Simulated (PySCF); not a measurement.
Gas-phase reaction: 4 Ca + O2 + 2 H2O = 4 CaOH

Computed with PySCF and rigid-rotor harmonic-oscillator thermochemistry at 1 bar. The comparison is the NASA 1993 polynomial table, which mixes measured and estimated data. † marks an energy on the PBE0/def2-TZVP geometry and frequencies; other levels use their own. MP2 and CCSD(T) freeze the core. 6-31G* has spherical d functions here. Open shells (unrestricted): O2 (multiplicity 3), CaOH (multiplicity 2); the rest are closed-shell singlets. B3LYP is the form with VWN-RPA correlation. For Ca the outer core is correlated in a valence basis, which is rough. MP2 isn't extrapolated to the basis-set limit; its ΔH°(298 K) is -900.4 kJ in def2-SVP and -920.3 kJ in def2-TZVPP. CCSD(T) isn't extrapolated to the basis-set limit; its ΔH°(298 K) is -823.5 kJ in def2-SVP and -830.0 kJ in def2-TZVPP. The harmonic model lacks anharmonicity and excited electronic states, which grow with temperature; levels with a mode under 35 cm⁻¹ are left out. The table's entry may be an old estimate for CaOH (not checked at source).

| level | ΔH°(298 K), kJ | minus table | ΔG°(800 K), kJ |
|---|---|---|---|
| table | -1003.1 | - | -797.7 |
| B3LYP/6-31G* | -576.2 | 426.9 | -384.2 |
| B3LYP/def2-TZVP† | -970.3 | 32.8 | -771.2 |
| CCSD(T)/def2-TZVPP† | -830.0 | 173.1 | -630.9 |
| M06-2X/def2-TZVP† | -905.5 | 97.6 | -706.4 |
| MP2/def2-SVP† | -900.4 | 102.7 | -701.4 |
| PBE0/def2-QZVP† | -1020.0 | -16.9 | -821.0 |
| LDA/def2-TZVP† | -1113.5 | -110.4 | -914.5 |
